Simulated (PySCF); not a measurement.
Gas-phase reaction: 2 SiOCl2 + 4 HOCl = 2 SiCl3OH + 2 HO2 + Cl2

Method: PySCF energies plus ideal-gas RRHO corrections (1 bar). † marks an energy on the PBE0/def2-TZVP geometry and frequencies; other levels use their own. Open shells (unrestricted): HO2 (multiplicity 2); the rest are closed-shell singlets. B3LYP is the form with VWN-RPA correlation. SiOCl2, SiCl3OH: computed as isolated molecules; such fragments, hydroxides, amides, oligomers or adducts are transient or little studied in the gas. The harmonic model lacks anharmonicity and excited electronic states, which grow with temperature; levels with a mode under 35 cm⁻¹ are left out. Internal rotation in SiCl3OH is treated as a harmonic vibration of one conformer, which makes the entropy rough.

ΔH° and ΔS° at 298 K: B3LYP/def2-TZVP† -413 kJ, -163 J/K; PBE/def2-TZVP† -399 kJ, -163 J/K; PBE0/def2-SVP† -549 kJ, -163 J/K; PBE0/def2-TZVP -468 kJ, -163 J/K; ωB97M-V/def2-TZVP† -452 kJ, -163 J/K.

Problem. With the heat capacities included, give log10 K (1 bar) at 600, 1000, 1200, 1800, 2000 K from B3LYP/def2-TZVP†, PBE/def2-TZVP†, PBE0/def2-SVP†, PBE0/def2-TZVP, ωB97M-V/def2-TZVP†.

Solution. 
```csv
T (K),B3LYP/def2-TZVP†,PBE/def2-TZVP†,PBE0/def2-SVP†,PBE0/def2-TZVP,ωB97M-V/def2-TZVP†
600,27.6,26.5,39.5,32.4,31.0
1000,13.6,12.9,20.7,16.5,15.7
1200,10.2,9.6,16.1,12.6,11.9
1800,4.5,4.1,8.5,6.1,5.7
2000,3.4,3.1,7.0,4.9,4.5
```
